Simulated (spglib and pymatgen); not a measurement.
A powder of Hf(VH$_{2}$)$_{2}$ is tetragonal.

Simulated powder pattern, Mo Kα, λ = 0.71073 Å (kinematic, ideal powder, no thermal factors, no anomalous dispersion; the 18 strongest lines at most, above 1 %, up to 2θ = 45°):

```
2θ (°)  I/Imax (%)
------  ----------
9.19            43
14.98           79
15.16           37
17.45           52
17.76          100
18.45           14
23.19           10
25.99           19
26.31           36
27.43           15
27.82           14
28.02           28
30.23           26
30.59           13
35.43           13
40.21          9.5
40.57          9.2
41.82           11
```

Q: Assign Miller indices and find the cell.

A: Centring I, a = 5.3886 Å, b = 5.3886 Å, c = 7.8030 Å, α = 90.00°, β = 90.00°, γ = 90.00°. Lines: 9.19° (101), 14.98° (112), 15.16° (200), 17.45° (103), 17.76° (121)+(211), 18.45° (202), 23.19° (123)+(213), 25.99° (204), 26.31° (312)+(132), 27.43° (105), 27.82° (303), 28.02° (231)+(321), 30.23° (224), 30.59° (400), 35.43° (413)+(143), 40.21° (136)+(316), 40.57° (244)+(424), 41.82° (343)+(433). The structure behind the pattern has space group I4₁/a, origin choice 1 (No. 88); the lines alone need not fix it.

The structure is the DFT-relaxed one (GGA, GGA+U or r2SCAN) of Materials Project entry mp-976724. Analysis: spglib and pymatgen, 0.01 Å.
